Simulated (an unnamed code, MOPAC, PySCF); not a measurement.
Reaction (SMILES): O=C(C)C + 4 [H][H] (H2) -> 3 C (CH4) + O (H2O)

Quantity: energy of full hydrogenation (enthalpy at 298 K), in kcal/mol. Set-up: no spin-orbit coupling; valence correlation only; no dispersion term unless named; LANL2DZ all-electron up to Ne; non-relativistic; 6-311+G** with 5d; six Cartesian d functions in 6-31G* and its kin unless marked 5d. CBS(X,Y): correlation extrapolated as X^-3; Hartree-Fock from the larger set. The bracket is a focal-point correction in the basis named. First-principles rows: single points at B3LYP-D3(BJ) geometries (unnamed code), with unscaled harmonic terms from B3LYP/6-31G* at its own minima. Semi-empirical rows: MOPAC heats of formation at their own minima for 298 K.

Measured values: Active Thermochemical Tables 1.112 (ions: stationary electron), as tabulated in the package chemicals; they hold spin-orbit and core effects, anharmonicity. 

Value to compare with, the measured value: -59.6 kcal/mol.

| level | program | energy of full hydrogenation (enthalpy at 298 K) (kcal/mol) | error |
|---|---|---|---|
| AM1 | MOPAC | -15.7 | 43.9 |
| PM3 | MOPAC | 14.4 | 74.0 |
| PM6 | MOPAC | 66.2 | 125.8 |
| MNDO | MOPAC | -50.3 | 9.3 |
| HF/STO-3G | unnamed code | -72.5 | -12.9 |
| HF/6-31G* | unnamed code | -62.4 | -2.8 |
| PBE/3-21G | unnamed code | -41.7 | 17.9 |
| B3LYP/6-311+G** | unnamed code | -60.3 | -0.7 |
| M06-2X/6-311+G** | PySCF | -56.7 | 2.9 |
| MP2/3-21G | unnamed code | -39.7 | 19.9 |
| MP2/LANL2DZ | unnamed code | -54.6 | 5.0 |
| MP2/6-31G* | unnamed code | -41.9 | 17.7 |
| B3PW91/6-31G* (5d) | PySCF | -51.8 | 7.8 |
| M06-2X/def2-TZVPD | PySCF | -55.7 | 3.9 |
| RI-MP2/CBS(cc-pVTZ,cc-pVQZ)+[CCSD(T)-MP2]/cc-pVTZ | unnamed code | -59.4 | 0.2 |

Among the 13 habitual levels, PM6 lies farthest from the measured value (125.8 kcal/mol) and B3LYP/6-311+G** nearest (-0.7); 10 of 13 lie above it, and their mean absolute error is 26.2 kcal/mol, the median 12.9. One case shows no general order.

The levels are drawn from those run, B3LYP/6-31G* more often than the rest, none by its result; runs whose electronic state is in doubt are left out.
